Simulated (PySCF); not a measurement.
Gas-phase reaction: 5 H2SiO + 3 SiO(OH)2 → 2 Si2O(OH)6 + 4 SiH

Computed with PySCF and rigid-rotor harmonic-oscillator thermochemistry at 1 bar. † marks an energy on the PBE0/def2-TZVP geometry and frequencies; other levels use their own. MP2 freezes the core. 6-31G* has spherical d functions here. Open shells (unrestricted): SiH (multiplicity 2, electronic degeneracy 4); the rest are closed-shell singlets. Spin-orbit splitting is ignored; it lowers the true energy and changes the entropy of SiH. B3LYP is the form with VWN-RPA correlation. No R ln 2 is added for the mirror-image form of Si2O(OH)6. H2SiO, SiO(OH)2, Si2O(OH)6: computed as isolated molecules; such fragments, hydroxides, amides, oligomers or adducts are transient or little studied in the gas. MP2 isn't extrapolated to the basis-set limit; its ΔH°(298 K) is -526.1 kJ in def2-SVP and -428.3 kJ in def2-TZVPP. The harmonic model lacks anharmonicity and excited electronic states, which grow with temperature; levels with a mode under 35 cm⁻¹ are left out. Internal rotation in SiO(OH)2, Si2O(OH)6 is treated as a harmonic vibration of one conformer, which makes the entropy rough.

```csv
level,"ΔE electronic, kJ","ΔH°(298 K), kJ","ΔS°(298 K), J/K","ΔG°(1600 K), kJ"
B3LYP/6-31G*,-515,-470,-376,49
B3LYP/def2-TZVP†,-470,-421,-353,57
BLYP/def2-TZVP†,-303,-255,-353,223
HF/6-31G*,-943,-905,-350,-442
HF/def2-TZVP†,-915,-866,-353,-388
MP2/def2-TZVPP†,-477,-428,-353,50
PBE0/def2-SVP†,-707,-659,-353,-180
PBE0/def2-TZVP,-584,-535,-353,-57
LDA/def2-TZVP†,-536,-488,-353,-10
ωB97X-V/def2-TZVP†,-563,-515,-353,-36
```
ΔH° is lowest at HF/6-31G* and highest at BLYP/def2-TZVP†. No reference value is set beside these.
